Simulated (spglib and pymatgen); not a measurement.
**Dy₄Sb₃: a form to analyse**

An unreduced description of a crystal follows.

```yaml
crystal:
  lattice:
    - [4.58286, -4.58286, -4.58286]
    - [4.58286, 4.58286, -13.74856]
    - [0.00000, 0.00000, 9.16571]
  atoms:
    - { symbol: Dy, position: [0.00496, 0.65535, 0.77084] }
    - { symbol: Dy, position: [0.00496, 0.15535, 0.77084] }
    - { symbol: Dy, position: [0.64858, 0.79897, 0.20170] }
    - { symbol: Dy, position: [0.86134, 0.29897, 0.55808] }
    - { symbol: Dy, position: [0.14858, 0.79897, 0.70170] }
    - { symbol: Dy, position: [0.50496, 0.44259, 0.20170] }
    - { symbol: Dy, position: [0.50496, 0.94259, 0.70170] }
    - { symbol: Dy, position: [0.36134, 0.29897, 0.55808] }
    - { symbol: Sb, position: [0.87996, 0.17397, 0.05808] }
    - { symbol: Sb, position: [0.75496, 0.54897, 0.18308] }
    - { symbol: Sb, position: [0.12996, 0.67397, 0.18308] }
    - { symbol: Sb, position: [0.37996, 0.42397, 0.43308] }
    - { symbol: Sb, position: [0.25496, 0.04897, 0.43308] }
    - { symbol: Sb, position: [0.62996, 0.92397, 0.05808] }
```

Reduce this cell to its standard setting and name the space group.

Cubic, point group -43m, Pearson symbol cI28; the primitive cell holds 14 atoms. Sites, in one of the equivalent choices of origin:

Space group I-43d (No. 220); a = b = c = 9.1657 Å, α = β = γ = 90.00°

```json
[
 {"atom": "Dy", "site": "16c", "symmetry": ".3.", "x": "0.1782", "y": "0.1782", "z": "0.1782"},
 {"atom": "Sb", "site": "12b", "symmetry": "-4..", "x": "0.1250", "y": "0.5000", "z": "0.2500"}
]
```

The structure is the DFT-relaxed one (GGA, GGA+U or r2SCAN) of Materials Project entry mp-1927. (spglib and pymatgen; tolerance 0.01 Å.)
